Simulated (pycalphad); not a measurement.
**Phase fractions of Mg-80.68Al (wt.%)**

Source of the numbers: pycalphad with the COST 507 light-alloy database (1999); pressure 1 atm. These are 1990s assessments: newer ones move some temperatures and phases. Amounts are mole fractions of atoms. Diffusion is slow at the low end, where real alloys seldom reach equilibrium.

```csv
T (K),LIQUID,FCC_A1,ALMG_BETA
850,1.000,-,-
800,0.723,0.277,-
750,___,___,-
700,-,0.745,0.255
650,-,0.657,0.343
600,-,0.596,0.404
550,-,0.553,0.447
500,-,___,___
450,-,0.500,0.500
400,-,0.484,0.516
350,-,0.473,0.527
```

Problem. Some entries are withheld; supply them.

Solution. 
- 750, LIQUID: 0.381
- 750, FCC_A1: 0.619
- 500, FCC_A1: 0.522
- 500, ALMG_BETA: 0.478

Database names, with the compositions (at.%) that they take in these runs: ALMG_BETA: Al 61 Mg 39. FCC_A1 is fcc.
